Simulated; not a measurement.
## Several settings converged on SiRu (P4mm, 2 atoms in the cell)

```
CELL_PARAMETERS angstrom
      2.90154     0.00000     0.00000
      0.00000     2.90154     0.00000
      0.00000     0.00000     2.90154
ATOMIC_POSITIONS crystal
  Si 0.50000 0.50000 0.51723
  Ru 0.00000 0.00000 0.00000
```

Base method: LDA (PW92), default PAW files made with PBE (plane waves).

Base settings: basis.ecutwfc = 420 eV; kpoints.mp_grid.grid = 11 11 11; hamiltonian.xc = lda; hamiltonian.pseudopotentials = {kind: paw} (the program's default PAW files); scf.occupations.method = fermi_dirac; scf.occupations.width = 0.1 eV.

The count of work is k-points × plane waves × bands × iterations; it is no time. 

**The width of Fermi-Dirac smearing**

In this ladder: kpoints.mp_grid.grid = 18 18 18.

Narrow widths need finer meshes than wide ones, so the last steps can hold mesh noise.

Only quantities that move along the ladder and can be compared are tabulated; pressure and forces are left out, as mesh noise rules them at narrow widths.

```csv
scf.occupations.width,free energy less the last step's (meV/atom),energy extrapolated to zero width less the last step's (meV/atom)
1 eV,-735.72,128.23
0.5 eV,-125.65,44.56
0.3 eV,-29.14,11.78
0.2 eV,-8.42,2.85
0.1 eV,0.00,0.00
```

Widest scf.occupations.width that holds the free energy within 5 meV/atom: not settled: the last two steps still differ by 8.4 meV/atom, over half the tolerance, so the ladder does not show it.

Widest scf.occupations.width that holds the energy extrapolated to zero width within 2 meV/atom: not settled: the last two steps still differ by 2.9 meV/atom, over half the tolerance, so the ladder does not show it.

**The width of Methfessel-Paxton smearing**

In this ladder: kpoints.mp_grid.grid = 18 18 18; scf.occupations.method = methfessel_paxton.

Narrow widths need finer meshes than wide ones, so the last steps can hold mesh noise.

Only quantities that move along the ladder and can be compared are tabulated; pressure and forces are left out, as mesh noise rules them at narrow widths.

```tsv
scf.occupations.width	free energy less the last step's (meV/atom)
0.5 eV	2.31
0.3 eV	0.08
0.2 eV	0.03
0.1 eV	0.03
0.05 eV	0.00
```

Widest scf.occupations.width that holds the free energy within 2 meV/atom of the last step, with all finer ones: 0.3 eV; the step before is off by 2.3 meV/atom.

**The mesh under tetrahedron occupations**

In this ladder: scf.occupations.method = tetrahedron; scf.occupations.width = default.

Only quantities that move along the ladder and can be compared are tabulated.

| kpoints.mp_grid.grid | free energy less the last step's (meV/atom) | pressure (GPa) | largest difference of a force vector from the last step's (eV/Å) | count of work / last |
|---|---|---|---|---|
| 5 5 5 | 1.35 | -2.30 | 0.018 | 0.012 |
| 6 6 6 | -3.09 | -1.10 | 0.012 | 0.027 |
| 7 7 7 | 17.76 | -1.21 | 0.058 | 0.027 |
| 9 9 9 | 5.28 | -2.03 | 0.021 | 0.051 |
| 11 11 11 | 1.24 | -2.38 | 0.000 | 0.086 |
| 14 14 14 | 0.39 | -2.21 | 0.007 | 0.20 |
| 17 17 17 | -0.23 | -2.29 | 0.009 | 0.28 |
| 21 21 21 | 0.03 | -2.28 | 0.001 | 0.49 |
| 26 26 26 | 0.00 | -2.19 | 0.000 | 1.0 |

Coarsest kpoints.mp_grid.grid that holds the free energy within 0.5 meV/atom of the last step, with all finer ones: 14 14 14, at 0.20 of the last step's count of work; the step before is off by 1.2 meV/atom.

Coarsest kpoints.mp_grid.grid that holds the pressure within 0.2 GPa of the last step, with all finer ones: 9 9 9, at 0.051 of the last step's count of work; the step before is off by 0.98 GPa.

Coarsest kpoints.mp_grid.grid that holds the forces within 0.005 eV/Å of the last step, with all finer ones: 21 21 21; the step before is off by 0.009 eV/Å.

On the base run: the starting cell comes from a database of computed structures (which also holds hypothetical and non-ambient phases and stackings), without a prior relaxation at this level. Its lattice was rescaled by up to half a per cent. One atom was moved a little off its site on purpose. Spin polarisation is off. The program's pressure includes its estimate of the finite-basis (Pulay) stress.

Left out of this page: 4 runs of the series outside the window shown, repeating another row's setting, or not comparable; 1 run of the series unsound by tests on forces, stress, charge or solver warnings.

Keys are those of the program.
